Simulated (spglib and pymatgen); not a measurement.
```cif
data_CuTe2Y
_chemical_formula_sum 'Y1 Cu1 Te2'
_space_group_name_H-M_alt 'P3m1'
_space_group_IT_number 156
_space_group_name_Hall 'P 3 -2"'
_cell_length_a 4.35820
_cell_length_b 4.35820
_cell_length_c 6.90057
_cell_angle_alpha 90.000
_cell_angle_beta 90.000
_cell_angle_gamma 120.000
loop_
_atom_site_label
_atom_site_type_symbol
_atom_site_symmetry_multiplicity
_atom_site_Wyckoff_symbol
_atom_site_fract_x
_atom_site_fract_y
_atom_site_fract_z
_atom_site_occupancy
Y1 Y 1 a 0.00000 0.00000 0.99056 1
Cu1 Cu 1 b 0.33333 0.66667 0.36533 1
Te1 Te 1 b 0.33333 0.66667 0.74514 1
Te2 Te 1 c 0.66667 0.33333 0.26497 1
```

Question: Which lines does a powder of this crystal give with Cu Kα radiation (λ = 1.54184 Å)?

Answer: Simulated powder pattern, Cu Kα, λ = 1.54184 Å (kinematic, ideal powder, no thermal factors, no anomalous dispersion; the 30 strongest lines at most, above 1 %, up to 2θ = 90°):

| 2θ (°) | I/Imax (%) | hkl |
|---|---|---|
| 12.83 | 6.3 | (0001) |
| 23.57 | 13 | (1 0 -1 0) |
| 25.82 | 15 | (0002) |
| 26.93 | 100 | (1 0 -1 1)+(0 1 -1 1) |
| 35.24 | 53 | (1 0 -1 2)+(0 1 -1 2) |
| 39.16 | 5.1 | (0003) |
| 41.44 | 57 | (1 1 -2 0) |
| 43.55 | 1.8 | (1 1 -2 1) |
| 46.22 | 32 | (0 1 -1 3)+(1 0 -1 3) |
| 48.22 | 1.8 | (2 0 -2 0) |
| 49.47 | 15 | (1 1 -2 2) |
| 50.11 | 18 | (0 2 -2 1)+(2 0 -2 1) |
| 53.09 | 3.8 | (0004) |
| 55.50 | 14 | (0 2 -2 2)+(2 0 -2 2) |
| 58.33 | 9.2 | (1 1 -2 3) |
| 58.86 | 1.4 | (1 0 -1 4)+(0 1 -1 4) |
| 63.80 | 12 | (2 0 -2 3)+(0 2 -2 3) |
| 65.42 | 1.4 | (2 1 -3 0) |
| 66.99 | 15 | (2 1 -3 1)+(1 2 -3 1) |
| 69.49 | 10 | (1 1 -2 4) |
| 71.57 | 13 | (2 1 -3 2)+(1 2 -3 2) |
| 72.99 | 10.0 | (1 0 -1 5)+(0 1 -1 5) |
| 75.58 | 9.4 | (3 0 -3 0) |
| 78.97 | 13 | (1 2 -3 3)+(2 1 -3 3) |
| 81.42 | 3.3 | (3 0 -3 2)+(0 3 -3 2) |
| 87.58 | 6.3 | (0 2 -2 5)+(2 0 -2 5) |
| 88.60 | 2.8 | (3 0 -3 3)+(0 3 -3 3) |
| 88.97 | 4.2 | (0 1 -1 6)+(1 0 -1 6) |

The structure is the DFT-relaxed one (GGA, GGA+U or r2SCAN) of Materials Project entry mp-1100868. By spglib and pymatgen, symprec 0.01 Å.
